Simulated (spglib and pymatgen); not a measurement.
```cif
data_Hg6In2
_chemical_formula_sum 'In2 Hg6'
_space_group_name_H-M_alt 'C222'
_space_group_IT_number 21
_space_group_name_Hall 'C 2 2'
_cell_length_a 3.77133
_cell_length_b 5.33259
_cell_length_c 11.37948
_cell_angle_alpha 90.000
_cell_angle_beta 90.000
_cell_angle_gamma 90.000
loop_
_atom_site_label
_atom_site_type_symbol
_atom_site_symmetry_multiplicity
_atom_site_Wyckoff_symbol
_atom_site_fract_x
_atom_site_fract_y
_atom_site_fract_z
_atom_site_occupancy
In1 In 2 c 0.00000 0.50000 0.50000 1
Hg1 Hg 2 a 0.00000 0.00000 0.00000 1
Hg2 Hg 4 k 0.25000 0.25000 0.74922 1
```

Q: Do the factor-group analysis of the Γ-point phonons.

A: Point group 222, 4 atoms in the primitive cell, 12 modes. Γ = A + 3B1 + 4B2 + 4B3. Acoustic: B1 + B2 + B3. IR active: 2B1 + 3B2 + 3B3. Raman active: A + 2B1 + 3B2 + 3B3. Silent: none. (Labels as in phonopy's character tables, standard setting.)

Q: Can this crystal be polar, piezoelectric or chiral, and how many independent tensor components has it?

A: 
| Property | Result |
|---|---|
| Point group | 222 |
| Centre of inversion | no |
| Chiral (Sohncke) group | yes |
| Spontaneous polarisation | forbidden |
| Dielectric tensor | 3 independent; non-zero ε11, ε22, ε33 |
| Piezoelectric tensor | 3 independent; non-zero d14, d25, d36 |
| Elastic tensor | 9 independent; non-zero C11, C12, C13, C22, C23, C33, C44, C55, C66 |

(Cartesian frame: a along x, b in the xy plane; Voigt indices.)

Coordinates from mp-1223650 of the Materials Project (computed, not measured). Analysis: spglib and pymatgen, 0.01 Å.
